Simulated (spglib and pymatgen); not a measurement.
Er(MnGe)₆: hexagonal, a = 5.1469 Å, b = 5.1469 Å, c = 8.1559 Å, α = 90.00°, β = 90.00°, γ = 120.00°.

Task: Give the spacings of the planes (100) and (012) and the angle between them.

Result: d(100) = 4.457 Å, d(012) = 3.009 Å, angle between normals 70.3°; both lie in the zone [0 -2 1].

Task: Compute d for (0 1 -1) and (310) and their interplanar angle.

Result: d(0 1 -1) = 3.911 Å, d(310) = 1.236 Å, angle between normals 52.5°; both lie in the zone [1 -3 -3].

Task: Compute d for (2 3 -1) and (1 -2 1) and their interplanar angle.

Result: d(2 3 -1) = 1.015 Å, d(1 -2 1) = 2.454 Å, angle between normals 127.0°; both lie in the zone [1 -3 -7].

Coordinates from mp-3453 of the Materials Project (computed, not measured). Worked out with spglib and pymatgen to 0.01 Å.
